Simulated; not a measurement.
# Optical response of RbSiI3 (model structure), part 2 of 3

Aim: the dielectric function of RbSiI3 (model structure), and the optical constants that follow from it. The structure is a model built here, which may or may not match a known phase. It was built so: All Cs replaced by Rb and Ge replaced by Si in the R3m structure of CsGeI3.

DFT, PBE, plane-wave PAW, default files, scalar-relativistic, independent-particle optical response without local fields.

So far: Starting point; Relaxation. The relaxed cell has a = 8.273, c = 11.434 Å (conventional setting).

## Step 3: Ground state and bands

First the ground state: is it a metal or has it a gap?

This step: DFT, PBE, plane-wave PAW, default files, scalar-relativistic, ground state.

File input.yaml:

```yaml
crystal:
  lattice:
    - [4.1364791457, 2.3881973483, 3.8112014287]
    - [-4.1364791457, 2.3881973483, 3.8112014287]
    - [0.0, -4.7763946966, 3.8112014287]
  atoms:
    - { symbol: I, position: [0.9796927829, 0.4937189857, 0.4937189857] }
    - { symbol: I, position: [0.4937189857, 0.4937189857, 0.9796927829] }
    - { symbol: I, position: [0.4937189857, 0.9796927829, 0.4937189857] }
    - { symbol: Rb, position: [0.0543856389, 0.0543856389, 0.0543856389] }
    - { symbol: Si, position: [0.5405136067, 0.5405136067, 0.5405136067] }
kpoints:
  mp_grid: { grid: [4, 4, 4] }
  band_path:
    path:
      - [[0.0, 0.0, 0.0], [0.5, 0.0, 0.0], [0.5, 0.42843997, -0.42843997]]
      - [[0.57156003, 0.5, 0.42843997], [0.5, 0.5, 0.5], [0.0, 0.0, 0.0], [0.46421999, 0.0, -0.46421999]]
      - [[0.53578001, 0.46421999, 0.0], [0.5, 0.5, 0.0], [0.53578001, 0.53578001, 0.42843997], [0.5, 0.5, 0.5]]
      - [[0.5, 0.0, 0.0], [0.57156003, 0.46421999, 0.46421999]]
    npoints: 6
scf:
  occupations: { method: fermi_dirac, width: 0.05 }
  n_extra_bands: 9
hamiltonian:
  xc: pbe
  pseudopotentials: { kind: paw }
output:
  forces: true
  stress: true
  populations: true
  write_bands: true
  write_density: true
  write_potential: true
  elf: true
  volumetric_format: npy
```

On the command line:

```
$ dft run input.yaml --threads 4 --pin off --max-ram 8192MiB --backend cpu --events-out ev --progress --plain --runs-dir out
```

Numbers of over 12 decimals in the logs are rounded to 6 here.

The program printed:

```text
[...]
Crystal: 5 atoms, lattice volume = 225.899 Å³
Basis set: ecut = 420 eV, 4429 PW (Γ), exchange–correlation on 90×90×90 points (8 copies of the dense FFT grid, shifted against one another)
Bands: 41, of which v1, the nominal top of the filled ones, is band 32 counted from 1 (31 counted from 0)
Symmetry: 6 space group operations
[...]
k-points: 13 of 64 (time reversal used)
[...]
SCF iter   1: F=—  HF=-26445.205041 eV  |F-HF|=—  |Δ(HF+E_count)|=         —  Δρ=1.20e-3  dr2=4.35e-3  ethr=1.77e-3  ⟨swp⟩=9.7  Hψ=2787  notcnv=0  defer=10
[...]
SCF iter   7: F=-26445.204699 eV  HF=-26445.204699 eV  |F-HF|=3.79e-9  |Δ(HF+E_count)|=   3.31e-8  Δρ=2.46e-6  dr2=2.06e-8  ethr=1.56e-10  ⟨swp⟩=17.5  Hψ=4330  notcnv=0
SCF 1 converged in 7 iterations: F = -26445.204699 eV  dr2 = 2.06e-8
[...]
NSCF: frozen V_eff on 58 k-points
SCF converged after 7 iterations
Free energy (F): -26445.204699 eV
[...]
Internal energy: -26445.204682 eV  (E = F + TS)
E sigma→0 (E₀):  -26445.204690 eV
Entropy (-TS):   -0.000017 eV (-0.003 meV/atom)
Fermi energy:    4.711786 eV
[...]
--- Forces (eV/Å), atoms counted from 1 ---
  atom   1  I      0.00045593     0.00026323     0.00022534
  atom   2  I      0.00000000    -0.00052647     0.00022534
  atom   3  I     -0.00045593     0.00026323     0.00022534
  atom   4  Rb    -0.00000000     0.00000000    -0.00216817
  atom   5  Si     0.00000000     0.00000000     0.00154706
  max |Σ_I F_I| component: 5.49e-5 eV/Å
--- Stress (GPa, compression-positive) ---
        0.012181       0.000000      -0.000000
        0.000000       0.012181       0.000000
       -0.000000       0.000000       0.037213
  P = ⅓ Tr σ = 0.0205 GPa (0.205 kbar)
--- Band table (eV; the first three rows and the last of 13) ---
  k-point 0: bands = [... 28 lower, 2.2861, 2.3959, 2.3959, 2.4163, 6.4543, 7.0425, 7.8125, 7.8125, ... 5 higher]
  k-point 1: bands = [... 28 lower, 2.0517, 2.2005, 2.3897, 2.4993, 6.8358, 7.2261, 7.4787, 8.1126, ... 5 higher]
  k-point 2: bands = [... 28 lower, 1.9453, 2.0045, 2.3736, 3.0039, 5.9557, 7.4727, 8.2089, 8.2316, ... 5 higher]
  k-point 12: bands = [... 28 lower, 2.7700, 2.7700, 2.8100, 4.3441, 5.0802, 5.5156, 5.5156, 7.1536, ... 5 higher]
--- Löwdin populations: 5 sites ---
  site symbol       q [e]
     0      I     17.2056
     1      I     17.2056
     2      I     17.2056
     3     Rb      8.2601
     4     Si      3.9358
  spilling = 0.002924 (of n_electrons = 64.000000)
```

It took 10 s on 4 threads of Arm Neoverse V1, shared host; peak memory 0.72 GiB; 40 s of CPU time.

Reading the cycles: dr2 is the Hartree energy of the density residual (eV), the measure of convergence; HF is the Harris–Foulkes estimate of the energy, which meets the free energy F at convergence.

Numbers from this step:

```
free energy                  : -26445.2047 eV
Fermi energy                 : 4.712 eV
gap by band count            : 0.7361 eV
electrons                    : 64
symmetry operations          : 6
pressure                     : 0.02053 GPa
volume                       : 225.9 Å³
gap on the path              : 0.7361 eV
least direct gap on the path : 0.7361 eV
```

There is a gap, 0.74 eV on the path, so no carriers' term is needed. The cell is left with a pressure of 0.0 GPa after its relaxation.

Electronic bands along the path, in eV, zero at the Fermi level; v1 is the highest filled band, c1 the lowest empty one:

```tsv
point	v4	v3	v2	v1	c1	c2	c3	c4
Γ	-2.43	-2.32	-2.32	-2.29	1.74	2.33	3.10	3.10
halfway	-2.66	-2.51	-2.32	-2.21	2.12	2.51	2.77	3.40
L	-2.77	-2.71	-2.34	-1.71	1.24	2.76	3.50	3.52
halfway	-2.55	-2.46	-2.25	-1.40	1.07	2.35	2.73	3.42
B1	-2.03	-1.97	-1.95	-0.54	0.48	0.90	1.07	2.53
jump to B	-2.03	-1.97	-1.95	-0.54	0.48	0.90	1.07	2.53
halfway	-1.96	-1.95	-1.92	-0.42	0.40	0.83	0.88	2.46
Z	-1.94	-1.94	-1.90	-0.37	0.37	0.80	0.80	2.44
halfway	-2.19	-2.19	-2.11	-2.00	1.92	2.21	2.21	2.83
Γ	-2.43	-2.32	-2.32	-2.29	1.74	2.33	3.10	3.10
halfway	-2.70	-2.52	-2.49	-2.03	2.19	2.60	2.89	3.25
X	-2.83	-2.75	-1.95	-1.03	0.88	1.23	3.38	3.73
jump to Q	-2.83	-2.75	-1.95	-1.03	0.88	1.23	3.38	3.73
halfway	-2.84	-2.75	-1.93	-1.00	0.85	1.19	3.38	3.73
F	-2.84	-2.75	-1.93	-0.99	0.84	1.18	3.38	3.73
halfway	-2.41	-2.34	-1.93	-0.89	0.73	1.06	2.46	3.04
P1	-2.00	-1.97	-1.93	-0.51	0.46	0.87	1.02	2.51
halfway	-1.96	-1.95	-1.91	-0.41	0.39	0.82	0.86	2.46
Z	-1.94	-1.94	-1.90	-0.37	0.37	0.80	0.80	2.44
jump to L	-2.77	-2.71	-2.34	-1.71	1.24	2.76	3.50	3.52
halfway	-2.45	-2.25	-2.20	-1.42	1.06	2.23	2.39	3.21
P	-2.00	-1.97	-1.93	-0.51	0.46	0.87	1.02	2.51
```

Valence density in the ac plane of the cell as run, not the conventional one, at fractional y = 0.494, with atoms of I within 0.2 Å of it. It is the smooth field of the valence electrons, not physical close to the nuclei.

Ten steps, logarithmic in the rise over the least value, from '_' (0 e/Å³) to '@' (15 e/Å³), each cell a mean:
```
________..::==%%@@@@**--..________
________..::--++####==--..________
__________..::--====--::..________
____________..::::::::....______..
::....______..::::::::........::::
==--::..____..::::::::::..::::--==
##++--..__....::::..::::::::--**%%
@@##--::......::::..::::::--==##@@
@@##--::..__..::::::::::::::==##@@
**==--..____....::::::....::--==**
----::..________......____....::--
......__________....__________....
____________..........____________
__________..::------::..__________
________..::--++##**==::..________
________..--++%%@@@@**--..________
```
Atoms in or near the plane, at fractional coordinates: I at (0.98, 0.49), I at (0.49, 0.98).

ELF in the ac plane of the cell as run, not the conventional one, at fractional y = 0.494, with atoms of I within 0.2 Å of it. It is the smooth field of the valence electrons, not physical close to the nuclei.

Ten even steps from '_' (0.00) to '@' (0.96), each cell a mean:
```
____..++####**--::::++##%%++..____
______::**##**++====++##**--______
::..____::++************==..__..::
**++::____::==**####**==....::==**
%%##++..__..--**####**--::--++####
######==..::**%%####**++==++******
==**##++::--%%@@%%**++######**++--
::==****::--%%@@@@%%**%%####++--::
::==****::::%%@@@@@@%%##******==::
++****++::..++%%@@@@%%**==++****++
######==..__..--++++==::..--**####
%%##++::____....::::..____..==##%%
**==..____--==++++++==::____..--**
..____..--**##******##**==..____..
______--####**++==++**%%##==______
____..++%%##**--::::++##%%**::____
```
Atoms in or near the plane, at fractional coordinates: I at (0.98, 0.49), I at (0.49, 0.98).

## Step 4: Spectrum

With the density converged, the vertical transitions are summed over the zone.

This step: DFT, PBE, plane-wave PAW, default files, scalar-relativistic, independent-particle optical response without local fields.

input.yaml, the sections that differ from step 3:

```yaml
kpoints:
  mp_grid: { grid: [4, 4, 4] }
scf:
  occupations: { method: fixed }
output:
  optics:
    e_range: [0, 22]
    de: 0.05
    sigma: 0.1
    nscf_kmesh: { grid: [6, 6, 6] }
    bands: { spectra_wanted_up_to: 22 }
# crystal, hamiltonian: as in step 3
```

The program printed:

```text
[...]
Crystal: 5 atoms, lattice volume = 225.899 Å³
Basis set: ecut = 420 eV, 4429 PW (Γ)
Bands: 39, of which v1, the nominal top of the filled ones, is band 32 counted from 1 (31 counted from 0)
Symmetry: 6 space group operations
[...]
k-points: 13 of 64 (time reversal used)
[...]
SCF iter   1: F=—  HF=-26445.205190 eV  |F-HF|=—  |Δ(HF+E_count)|=         —  Δρ=1.20e-3  dr2=4.26e-3  ethr=1.77e-3  ⟨swp⟩=6.0  Hψ=1842  notcnv=0  defer=60
[...]
SCF iter  10: F=-26445.204727 eV  HF=-26445.204727 eV  |F-HF|=1.09e-11  |Δ(HF+E_count)|=  6.91e-11  Δρ=3.22e-8  dr2=4.15e-12  ethr=1.00e-12  ⟨swp⟩=14.7  Hψ=2714  notcnv=0
SCF 1 converged in 10 iterations: F = -26445.204727 eV  dr2 = 4.15e-12
[...]
output.optics: what the bands over the 143 summed would add to eps1, eps2 and the energy-loss function is held between a lower and an upper bound (5 Lanczos steps). eps1, eps2 and their loss function (loss_summed_bands) are given on every row as the summed bands alone make them. Along an axis, on a row where the two bounds hold the loss function to about 1 % of the greater of itself and 0.5 % of |1/eps|, its cell (loss_completed) is given, with the completed eps1 and eps2 that it is formed of (a cell that is left empty reads nan in the table and null in the record). The two bounds hold it so along every axis on all 441 rows up to 22.000 eV. [rest of the remark cut]
SCF converged after 10 iterations
Free energy (F): -26445.204727 eV
[...]
Internal energy: -26445.204727 eV  (E = F + TS)
E sigma→0 (E₀):  -26445.204727 eV
Fermi energy:    4.344044 eV
[...]
--- Band table (eV; the first three rows and the last of 13) ---
  k-point 0: bands = [... 28 lower, 2.2861, 2.3959, 2.3959, 2.4163, 6.4542, 7.0425, 7.8125, 7.8125, ... 3 higher]
  k-point 1: bands = [... 28 lower, 2.0516, 2.2004, 2.3896, 2.4993, 6.8359, 7.2260, 7.4787, 8.1126, ... 3 higher]
  k-point 2: bands = [... 28 lower, 1.9452, 2.0045, 2.3736, 3.0039, 5.9558, 7.4727, 8.2089, 8.2315, ... 3 higher]
  k-point 12: bands = [... 28 lower, 2.7700, 2.7700, 2.8100, 4.3440, 5.0802, 5.5156, 5.5156, 7.1536, ... 3 higher]
```

Wall time 3.1 min (4 threads); peak memory 2.5 GiB; 12 min of CPU time.

Numbers from this step:

| Property | Result |
| --- | --- |
| electronic dielectric constant ε∞, mean over x, y and z (by symmetry where fewer were run) | 6.472 |
| absorption onset, first axis (α over 10⁴ cm⁻¹, or the direct gap if that lies higher) | 1.141 eV |
| main peak of Im epsilon, first axis | 6.547 eV |
| centre of weight of the strongest loss peak in the window | 19.29 eV |
| photocurrent from vertical transitions in a film 500 nm thick on a perfect mirror (two passes), AM1.5G, no front reflection, all carriers collected | 45.06 mA/cm² |
| least direct gap on the mesh | 0.7362 eV |
| bands summed | 143 |
| spectra valid up to | 29.51 eV |
| program's estimate of the k-sum error in Im epsilon | 0.05 % |
| electrons in the f-sum | 53.79 |

The Im ε has structure finer than the step of the table below, so its rows give means over 0.5 eV, whole bins alone (the curve runs from 0 to 22 eV). Peaks (eV: height): E ∥ x or y 2.80: 6.11, 4.75: 4.71, 6.55: 6.59; E ∥ z 1.90: 5.39, 4.85: 5.45, 6.55: 7.17.

Table of Im ε by photon energy; means over each step:

```tsv
photon energy (eV)	E ∥ x or y	E ∥ z
0.5	0.00188	0.0765
1.0	0.295	1.66
1.5	1.91	2.86
2.0	4.38	4.88
2.5	5.71	4.02
3.0	4.73	3.06
3.5	2.29	1.29
4.0	3.09	2.06
4.5	3.83	3.91
5.0	4.58	4.33
5.5	3.86	3.27
6.0	4.44	3.21
6.5	6.04	5.83
7.0	4.18	4.24
7.5	3.93	3.46
8.0	3.78	3.54
8.5	3.26	3.52
9.0	2.55	2.67
9.5	1.94	2.44
10.0	1.40	1.99
10.5	1.20	1.50
11.0	0.987	1.39
11.5	0.819	1.08
12.0	0.799	1.01
12.5	0.803	0.844
13.0	0.707	0.654
13.5	0.601	0.501
14.0	0.589	0.570
14.5	0.556	0.597
15.0	0.568	0.666
15.5	0.556	0.708
16.0	0.700	0.732
16.5	0.938	0.822
17.0	0.854	0.832
17.5	1.06	1.14
18.0	0.985	0.930
18.5	0.654	0.730
19.0	0.451	0.548
19.5	0.395	0.412
20.0	0.348	0.324
20.5	0.288	0.320
21.0	0.290	0.330
21.5	0.265	0.335
```

Table of Re ε by photon energy:

```tsv
photon energy (eV)	E ∥ x or y	E ∥ z
0	6.43	6.56
1	7.46	7.42
2	8.01	4.99
3	1.77	1.91
4	4.27	5.47
5	3.08	1.79
6	3.51	2.93
7	0.0896	0.205
8	-0.396	0.285
9	-1.03	-0.0801
10	-0.633	-0.448
11	-0.260	-0.366
12	0.105	-0.130
13	0.222	0.0954
14	0.396	0.496
15	0.607	0.673
16	0.883	0.741
17	0.726	0.825
18	0.152	0.238
19	0.241	0.221
20	0.309	0.289
21	0.469	0.470
22	0.447	0.334
```

The loss function −Im 1/ε at q → 0 has structure finer than the step of the table below, so its rows give means over 1 eV, whole bins alone (the curve runs from 0 to 22 eV). Peaks (eV: height): E ∥ x or y 13.4: 1.42, 16.7: 0.898, 18.8: 2.18, 19.4: 1.86; E ∥ z 13.4: 1.70, 16.6: 0.957, 18.8: 1.89, 19.4: 2.09, 20.7: 1.33.

Loss function −Im 1/ε at q → 0 against energy loss; means over each step:

```tsv
energy loss (eV)	E ∥ x or y	E ∥ z
1	0.00758	0.0247
2	0.0558	0.0919
3	0.159	0.173
4	0.112	0.0766
5	0.147	0.158
6	0.153	0.149
7	0.223	0.226
8	0.268	0.276
9	0.348	0.348
10	0.580	0.479
11	0.958	0.738
12	1.20	0.994
13	1.30	1.49
14	1.14	1.07
15	0.849	0.796
16	0.609	0.733
17	0.735	0.707
18	1.01	0.989
19	1.82	1.74
20	1.49	1.57
21	1.04	1.14
```

Values under 1 per cm are given as 1. Absorption coefficient against photon energy:

```tsv
photon energy (eV)	E ∥ x or y (1/cm)	E ∥ z (1/cm)
0.00	1	1
1.00	3793	32774
2.00	1.5e5	2.1e5
3.00	4.0e5	2.9e5
4.00	3.0e5	1.6e5
5.00	5.7e5	6.3e5
6.00	6.3e5	5.2e5
7.00	9.8e5	9.7e5
8.00	1.2e6	1.0e6
9.00	1.2e6	1.0e6
10.00	1.0e6	1.1e6
11.00	8.9e5	1.1e6
12.00	7.1e5	9.1e5
13.00	6.8e5	7.0e5
14.00	5.7e5	5.2e5
15.00	5.2e5	5.6e5
16.00	5.5e5	6.1e5
17.00	7.2e5	7.0e5
18.00	1.2e6	1.1e6
19.00	7.8e5	9.4e5
20.00	5.6e5	5.3e5
21.00	4.2e5	4.8e5
22.00	5.1e5	6.3e5
```

The reflectivity at normal incidence has structure finer than the step of the table below, so its rows give means over 1 eV, whole bins alone (the curve runs from 0 to 22 eV). Peaks (eV: height): E ∥ x or y 2.2: 27.6, 4.8: 22.8, 6.7: 33.4, 9.8: 34.9, 18.4: 22.6; E ∥ z 1.9: 26.5, 4.9: 25.3, 6.6: 32.7, 8.6: 30.3, 10.4: 29.2, 11.2: 26.3, 18.4: 20.5.

The reflectivity at normal incidence by photon energy; means over each step:

```tsv
photon energy (eV)	E ∥ x or y (%)	E ∥ z (%)
1	21.7	22.3
2	26.2	23.5
3	21.4	15.2
4	17.2	16.6
5	21.8	20.4
6	22.2	19.0
7	28.4	26.8
8	28.1	22.9
9	32.8	26.8
10	31.2	27.4
11	24.4	23.9
12	14.6	19.3
13	11.6	15.4
14	6.58	5.63
15	4.02	4.27
16	3.69	4.81
17	6.21	5.55
18	13.5	13.1
19	12.3	13.2
20	7.52	8.17
21	4.68	5.14
```

From ε follow the optical constants at some laser and lamp lines:

```tsv
wavelength (nm)	n xy	k xy	R (%) xy	1/α xy	n z	k z	R (%) z	1/α z
1550	2.65	0.008	20.4	16 µm	2.83	0.187	23.0	659 nm
1064	2.83	0.103	22.9	823 nm	2.72	0.362	22.1	234 nm
633	2.93	0.700	26.4	72 nm	2.53	1.038	25.2	49 nm
532	2.68	1.053	26.8	40 nm	2.21	0.943	21.0	45 nm
405	1.76	1.177	21.8	27 nm	1.61	0.820	14.0	39 nm
365	1.79	0.642	12.7	45 nm	1.76	0.384	9.3	76 nm
193	2.11	1.458	28.5	11 nm	2.45	1.285	27.7	12 nm
```

Rows near the edge hang on the gap, which this functional as a rule makes too small, and phonon-assisted absorption is left out.

A polished face would reflect 25 % of daylight and look grey (CIE x = 0.319, y = 0.333 under D65).

The f-sum over the summed bands holds 53.8 of the cell's 64 electrons outside the frozen cores. Up to 22 eV the strength has a mean oscillator energy of 6.0 eV, close to the main peak.

(Continued in part 3 of 3.)

[Logs are printed without paths, hosts, clocks, repeated set-up lines and the standing remarks that a program may print on its own settings, such as how far it seeks lower states.]

[Hosts, paths, dates, database ids (printed as entryN), source tags and the programs' standing remarks are cut or masked in the printed files.]
